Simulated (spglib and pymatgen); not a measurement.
Space group P2₁/c (No. 14); a = 5.2686 Å, b = 6.6179 Å, c = 13.5283 Å, α = 90.00°, β = 111.46°, γ = 90.00°

| atom | site | symmetry | x | y | z |
|---|---|---|---|---|---|
| Sr | 4e | 1 | 0.2188 | 0.2827 | 0.2319 |
| Cu | 2d | -1 | 0.5000 | 0.0000 | 0.5000 |
| Se | 4e | 1 | 0.0779 | 0.7542 | 0.0734 |
| Cl | 4e | 1 | 0.5826 | 0.1438 | 0.1149 |
| O | 4e | 1 | 0.1241 | 0.0705 | 0.3958 |
| O | 4e | 1 | 0.1424 | 0.9058 | 0.1808 |
| O | 4e | 1 | 0.3780 | 0.6092 | 0.1136 |

List all atoms of the conventional cell.

26 atoms, in fractional coordinates:

```csv
atom,x,y,z
Sr,0.2188,0.2173,0.7319
Sr,0.2188,0.2827,0.2319
Sr,0.7812,0.7173,0.7681
Sr,0.7812,0.7827,0.2681
Cu,0.5000,0.0000,0.5000
Cu,0.5000,0.5000,0.0000
Se,0.0779,0.7458,0.5734
Se,0.0779,0.7542,0.0734
Se,0.9221,0.2458,0.9266
Se,0.9221,0.2542,0.4266
Cl,0.4174,0.6438,0.3851
Cl,0.4174,0.8562,0.8851
Cl,0.5826,0.1438,0.1149
Cl,0.5826,0.3562,0.6149
O,0.1241,0.0705,0.3958
O,0.1241,0.4295,0.8958
O,0.8759,0.5705,0.1042
O,0.8759,0.9295,0.6042
O,0.1424,0.5942,0.6808
O,0.1424,0.9058,0.1808
O,0.8576,0.0942,0.8192
O,0.8576,0.4058,0.3192
O,0.3780,0.6092,0.1136
O,0.3780,0.8908,0.6136
O,0.6220,0.1092,0.3864
O,0.6220,0.3908,0.8864
```

The structure is the DFT-relaxed one (GGA, GGA+U or r2SCAN) of Materials Project entry mp-1193439. Worked out with spglib and pymatgen to 0.01 Å.
